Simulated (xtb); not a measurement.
C4H4BrF, SMILES CC(Br)=C=CF. All values are semi-empirical tight-binding results from xtb (GFN2-xTB unless named), good for trends rather than for accurate numbers. The structure is a stationary point at GFN2-xTB. The structure was generated by enumeration, and PubChem lists no compound with its InChIKey, so it may never have been made.

Optimised geometry:

```xyz
10

C     -1.5470    -1.2388     0.8853
C     -0.3712    -0.4673     0.3986
Br    -0.8276     1.2162    -0.4449
C      0.8785    -0.7880     0.5097
C      2.1423    -1.0748     0.5906
F      2.7888    -1.7846    -0.3513
H     -1.2223    -2.1732     1.3366
H     -2.0983    -0.6535     1.6209
H     -2.2188    -1.4525     0.0547
H      2.7891    -0.8129     1.4176
```

Computed properties:
The orbital gap is 4.04 eV and the zero-point energy is 40.9 kcal/mol. The G − E(el) at 298.15 K (modified RRHO) comes out as 20.3 kcal/mol. The static polarisability (D4 model) is 67.6 bohr³ and the solvation energy, GFN2-xTB/ALPB(water) is -2.9 kcal/mol. The solvation energy, GFN2-xTB/ALPB(benzene) comes out as -5.7 kcal/mol.

### Question
Give the atomic charges and the Wiberg bond orders between heavy atoms. (Estimate from the structure and the level; the computed values follow.)

### Answer
charges (e) C1 -0.11, C2 0.10, Br3 -0.16, C4 -0.05, C5 0.13, F6 -0.20, H7 0.06, H8 0.07, H9 0.08, H10 0.07. Bond orders C1–C2 1.02, C2–Br3 0.93, C2–C4 1.91, C4–C5 1.87, C5–F6 0.97.
